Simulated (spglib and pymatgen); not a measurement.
Cu(PtS2)2 structure problem

Space group P2/m (No. 10); a = 6.233 Å, b = 6.931 Å, c = 6.407 Å, α = 90.00°, β = 115.11°, γ = 90.00°

```json
[
 {"atom": "Cu", "site": "2m", "symmetry": "m", "x": "0.3408", "y": "0.0000", "z": "0.6437"},
 {"atom": "Pt", "site": "2i", "symmetry": "2", "x": "0.0000", "y": "0.2483", "z": "0.0000"},
 {"atom": "Pt", "site": "1f", "symmetry": "2/m", "x": "0.0000", "y": "0.5000", "z": "0.5000"},
 {"atom": "Pt", "site": "1e", "symmetry": "2/m", "x": "0.5000", "y": "0.5000", "z": "0.0000"},
 {"atom": "S", "site": "2m", "symmetry": "m", "x": "0.2525", "y": "0.0000", "z": "0.2452"},
 {"atom": "S", "site": "2n", "symmetry": "m", "x": "0.2625", "y": "0.5000", "z": "0.2177"},
 {"atom": "S", "site": "4o", "symmetry": "1", "x": "0.2172", "y": "0.2676", "z": "0.7692"}
]
```

**Question.** Compute the powder pattern for Cu Kα radiation (λ = 1.54184 Å).

**Answer.** Simulated powder pattern, Cu Kα, λ = 1.54184 Å (kinematic, ideal powder, no thermal factors, no anomalous dispersion; the 30 strongest lines at most, above 1 %, up to 2θ = 90°):

```tsv
2θ (°)	I/Imax (%)	hkl
12.77	52	(010)
15.27	59	(001)
15.70	56	(100)
21.02	68	(-1 1 1)
27.99	32	(-1 0 2)
28.71	22	(-2 0 1)
29.33	61	(111)
30.04	49	(021)
30.26	53	(120)
30.77	65	(-1 2 1)
30.83	24	(002)
31.71	20	(200)
33.49	27	(012)
33.62	65	(-2 0 2)
34.31	28	(210)
36.10	33	(-2 1 2)
37.10	100	(121)
47.63	19	(131)
48.64	15	(122)
49.09	14	(221)
50.34	64	(-1 2 3)
50.50	12	(032)
51.09	12	(230)
51.51	57	(-3 2 1)
52.50	13	(-3 2 2)
52.83	30	(040)
53.21	13	(-3 1 3)
54.11	28	(202)
64.10	20	(-2 4 2)
79.03	18	(242)
```

Structure: Materials Project mp-28888, relaxed with DFT. Analysis: spglib and pymatgen, 0.01 Å.
